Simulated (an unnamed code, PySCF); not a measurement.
A family of related molecules: binary hydrides. All species are isolated molecules in the gas phase. Strings in code marks are SMILES.

Quantity: vertical ionisation energy (energy after one electron is removed minus that of the parent at the parent's geometry), in eV.

Level 1: frozen-core CCSD(T)/def2-TZVPP // PBE0-D3(BJ)/def2-TZVP (unnamed code)
Level 2: PBE-D3(BJ)/def2-TZVP // PBE0-D3(BJ)/def2-TZVP (PySCF)
Level 3: minus the HOMO energy of HF/3-21G // PBE0-D3(BJ)/def2-TZVP (PySCF)
Level 4: HF/6-31G* // PBE0-D3(BJ)/def2-TZVP (PySCF)

```tsv
species	level 1	level 2	level 3	level 4
`B`	…	12.88	13.57	12.47
`Br`	11.65	11.70	11.49	10.71
`[NaH]`	7.16	…	7.38	…
`O`	12.55	12.69	13.04	…
`C`	14.36	…	14.78	13.60
```

Fill in the missing entries.


- `B`, level 1: 13.26
- `[NaH]`, level 2: 7.36
- `[NaH]`, level 4: 6.12
- `O`, level 4: 10.83
- `C`, level 2: 13.95
